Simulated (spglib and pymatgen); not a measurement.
TaNiTe2 structure problem

The cell below is in an arbitrary setting: basis, origin, orientation and order of atoms are not standard.

```
CELL_PARAMETERS angstrom
      0.00000    -7.55408     0.00000
      7.94023     7.55408     0.00000
      7.94023     7.55408     6.27564
ATOMIC_POSITIONS crystal
  Ni 0.33939 0.09237 0.11649
  Ni 0.83939 0.80913 0.89973
  Ni 0.56811 0.80913 0.39973
  Ni 0.06811 0.09237 0.61649
  Ta 0.66081 0.65781 0.75811
  Ta 0.74669 0.24369 0.25811
  Ta 0.16081 0.65781 0.25811
  Ta 0.24669 0.24369 0.75811
  Te 0.66888 0.20390 0.00496
  Te 0.23862 0.69760 0.51126
  Te 0.39607 0.45075 0.00811
  Te 0.89607 0.95075 0.00811
  Te 0.73862 0.20390 0.50496
  Te 0.51143 0.45075 0.50811
  Te 0.16888 0.69760 0.01126
  Te 0.01143 0.95075 0.50811
```

Find the space group, the conventional cell and the occupied Wyckoff positions.

Orthorhombic, point group mmm, Pearson symbol oP16; the primitive cell holds 16 atoms. Sites, in one of the equivalent choices of origin:

Space group Pmna (No. 53); a = 7.9402 Å, b = 7.5541 Å, c = 6.2756 Å, α = β = γ = 90.00°

```csv
atom,site,symmetry,x,y,z
Ta,4e,2..,0.2929,0.0000,0.0000
Ni,4h,m..,0.0000,0.1144,0.1416
Te,4h,m..,0.0000,0.2151,0.7469
Te,4g,.2.,0.2500,0.3077,0.2500
```

Structure: Materials Project mp-19810, relaxed with DFT. Worked out with spglib and pymatgen to 0.01 Å.
